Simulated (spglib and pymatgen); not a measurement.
An unreduced description of a crystal follows.

```xyz
12
Lattice="5.7828 -0.9623 -0.4500 4.5511 3.3373 -5.0613 7.1650 4.9422 4.6861" Properties=species:S:1:pos:R:3 pbc="T T T"
S     13.3539     4.7672    -1.0434
S      6.6197     2.6410    -3.4662
S      7.8046     2.2565     0.2582
S     10.6070     6.8414     0.3812
S     10.0567     3.5150    -2.3261
S      4.3676     1.3824    -0.8818
S      8.2354     5.0724     2.5216
S     10.9823     2.9983     1.0970
Si     9.7834     2.3745    -0.5449
Si     4.6409     2.5229    -2.6630
Si     7.2086     4.2081     0.8566
Si    14.3807     5.6315     0.6216
```

**Question.** Find the space group, the conventional cell and the occupied Wyckoff positions.

**Answer.** Monoclinic, point group 2/m, Pearson symbol mP12; the primitive cell holds 12 atoms. Sites, in one of the equivalent choices of origin:

Space group P2₁/c (No. 14); a = 6.424 Å, b = 7.947 Å, c = 5.880 Å, α = 90.00°, β = 104.07°, γ = 90.00°

```tsv
atom	site	symmetry	x	y	z
Si	4e	1	0.1166	0.1355	0.1126
S	4e	1	0.2214	0.8968	0.0144
S	4e	1	0.2423	0.1464	0.4842
```

The structure is the DFT-relaxed one (GGA, GGA+U or r2SCAN) of Materials Project entry mp-1095294. Worked out with spglib and pymatgen to 0.01 Å.
